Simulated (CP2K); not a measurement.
A self-consistent single point of CaClF (P4/nmm, 6 atoms in the cell) with CP2K.

Computed with LDA (Pade form), GPW, DZVP-MOLOPT-SR-GTH basis, GTH-PADE potentials (GTH_POTENTIALS) in CP2K.

The change in words: lattice scaled by 0.98. Reference geometry:
```yaml
crystal:
  lattice:
    - [3.87066, 0.00000, 0.00000]
    - [0.00000, 3.87066, 0.00000]
    - [0.00000, 0.00000, 6.83236]
  atoms:
    - { symbol: Ca, position: [0.00000, 0.50000, 0.80483] }
    - { symbol: Ca, position: [0.50000, 0.00000, 0.19517] }
    - { symbol: Cl, position: [0.50000, 0.00000, 0.64510] }
    - { symbol: Cl, position: [0.00000, 0.50000, 0.35490] }
    - { symbol: F, position: [0.50000, 0.50000, 0.00000] }
    - { symbol: F, position: [0.00000, 0.00000, 0.00000] }
```

Reference input (self-consistent single point, DFT LDA (Pade form), GPW, DZVP-MOLOPT-SR-GTH basis, GTH-PADE potentials (GTH_POTENTIALS)): CUTOFF = 550 Ry; REL_CUTOFF = 50 Ry; SMEAR/METHOD = FERMI_DIRAC; ELECTRONIC_TEMPERATURE = 580.23 K; KPOINTS/SCHEME = MONKHORST-PACK 7 7 4; GAMMA_CENTERED = T; XC_FUNCTIONAL = PADE; Ca/BASIS_SET = DZVP-MOLOPT-SR-GTH-q10; Ca/POTENTIAL = GTH-PADE-q10; Cl/BASIS_SET = DZVP-MOLOPT-SR-GTH-q7; Cl/POTENTIAL = GTH-PADE-q7; F/BASIS_SET = DZVP-MOLOPT-SR-GTH-q7. This run's input differs from it in these lines:

```diff
@@ -64,5 +64,5 @@
     &CELL
-      A 3.87065500 0.00000000 0.00000000
-      B 0.00000000 3.87065500 0.00000000
-      C 0.00000000 0.00000000 6.83235600
+      A 3.79324200 0.00000000 0.00000000
+      B 0.00000000 3.79324200 0.00000000
+      C 0.00000000 0.00000000 6.69570900
       PERIODIC XYZ
```

Output (repeated stretches shortened):

```
 SCF WAVEFUNCTION OPTIMIZATION

  Step     Update method      Time    Convergence         Total energy    Change
     1 NoMix/Diag. 0.40E+00      -     1.91656611      -152.7545976208 -1.53E+02
     2 Broy./Diag. 0.40E+00      -     0.04606578      -150.0834716220  2.67E+00
     3 Broy./Diag. 0.40E+00      -     0.02509071      -151.6707053540 -1.59E+00
     4 Broy./Diag. 0.40E+00      -     0.01066854      -152.2007388445 -5.30E-01
     5 Broy./Diag. 0.40E+00      -     0.00451271      -152.2761061853 -7.54E-02
     6 Broy./Diag. 0.40E+00      -     0.01121833      -152.3926107280 -1.17E-01
   [... 6 lines left out ...]
    13 Broy./Diag. 0.40E+00      -     0.00001469      -152.3877948165  5.87E-04
    14 Broy./Diag. 0.40E+00      -     0.00000230      -152.3877916124  3.20E-06
    15 Broy./Diag. 0.40E+00      -     0.00000198      -152.3877428736  4.87E-05
    16 Broy./Diag. 0.40E+00      -     0.00000058      -152.3877506671 -7.79E-06
  *** SCF run converged in    16 steps ***

  Overlap energy of the core charge distribution:               0.00000000000000
  Self energy of the core charge distribution:               -338.60032383435873
  Core Hamiltonian energy:                                     85.12658644680057
  Hartree energy:                                             126.29552402816391
  Exchange-correlation energy:                                -25.20953730768743
  Electronic entropic energy:                                  -0.00000000000000
  Fermi energy:                                                 0.27860458663672

  Total energy:                                              -152.38775066708169
  Total energy (extrapolated to T->0):                       -152.38775066708169

   [... lines left out ...]

 STRESS| Analytical stress tensor [bar]
 STRESS|                        x                   y                   z
 STRESS|      x        6.41277900276E+03   3.91839763858E-04   2.56807827365E-04
 STRESS|      y        3.91839763858E-04   6.41277650494E+03   5.07118818327E-04
 STRESS|      z        2.56807827365E-04   5.07118818327E-04   1.65960089760E+03
 STRESS| 1/3 Trace                                             4.82838546843E+03
```

The run converged in 16 iterations. Against the reference run the free energy falls by 11.2 meV/atom, the pressure goes from -3.73 to 0.48 GPa, the largest force goes from 0.093 to 0.179 eV/Å and the gap on the mesh goes from 5.646 to 5.681 eV.

The starting cell comes from a database of computed structures (which also holds hypothetical and non-ambient phases and stackings), without a prior relaxation at this level. Its lattice was rescaled by a random factor within 2.5 % of one. For this run, on top of that: lattice scaled by 0.98. Values carry the incompleteness of an atom-centred basis.
